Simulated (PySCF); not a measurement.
Gas-phase reaction: 2 CaCl = 2 Ca + Cl2

Method: PySCF energies (xtb for GFN2) plus ideal-gas RRHO corrections (1 bar). 'Table' is the NASA 1993 thermochemical table (part measured, part estimated). † marks an energy on the PBE0/def2-TZVP geometry and frequencies; other levels use their own. MP2 freezes the core. Open shells (unrestricted): CaCl (multiplicity 2); the rest are closed-shell singlets. GFN2 has no spin-polarisation term. For Ca the outer core is correlated in a valence basis, which is rough. MP2 isn't extrapolated to the basis-set limit; its ΔH°(298 K) is 562.1 kJ in def2-SVP and 559.6 kJ in def2-TZVPP. The harmonic model lacks anharmonicity and excited electronic states, which grow with temperature; levels with a mode under 35 cm⁻¹ are left out. The table's entry may be an old estimate for CaCl (not checked at source).

```
level               ΔH°(298 K), kJ  minus table  ΔG°(2000 K), kJ
------------------  --------------  -----------  ---------------
table                        564.8            -            457.4
GFN2-xTB                     667.2        102.4            564.9
HF/def2-TZVP†                620.3         55.5            512.3
M06-2X/def2-TZVP†            555.2         -9.6            447.2
MP2/def2-SVP†                562.1         -2.7            454.0
MP2/def2-TZVPP†              559.6         -5.2            451.6
PBE/def2-SVP                 618.5         53.7            505.3
LDA/def2-TZVP†               592.6         27.8            484.6
ωB97M-V/def2-TZVP†           552.6        -12.2            444.5
```
